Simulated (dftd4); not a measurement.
AlF, triplet, geometry from GFN2-xTB (such geometries of metal compounds can be far from the true shape) (the spin is typed, not shown lowest); D4 for revpbe (dftd4 4.2.0).

Input for dftd4:
```
$ dftd4 mol.xyz --func revpbe --charge 0 --json dftd4.json --noedisp

# file mol.xyz
2

Al    -0.00000000    -0.00000000    -0.68863415
F      0.00000000     0.00000000     0.99469377
```

**Question.** What does dftd4 print? Leave out banner, timings and long lists.

**Answer.** 
```
                    ____  _____ _____     ____  _  _
      -------------|  _ \|  ___|_   _|---|  _ \| || |------------
     |             | | | | |_    | | ___ | | | | || |_           |
     |             | |_| |  _|   | ||___|| |_| |__   _|          |
     |             |____/|_|     |_|     |____/   |_|            |
     |             ===================================           |
     |            E. Caldeweyher, S. Ehlert & S. Grimme          |
     |          Mulliken Center for Theoretical Chemistry        |
     |                    University of Bonn                     |
      -----------------------------------------------------------

Rational (Becke-Johnson) damping: revpbe-D4-ATM
---------------------
  s6         1.0000
  s8         1.7468
  s9         1.0000
  a1         0.5363
  a2         3.0726
 alp        16.0000
--------------------

Dispersion energy:      -2.0208148876329E-03 Eh

[Info] JSON dump of results written to 'dftd4.json'
```
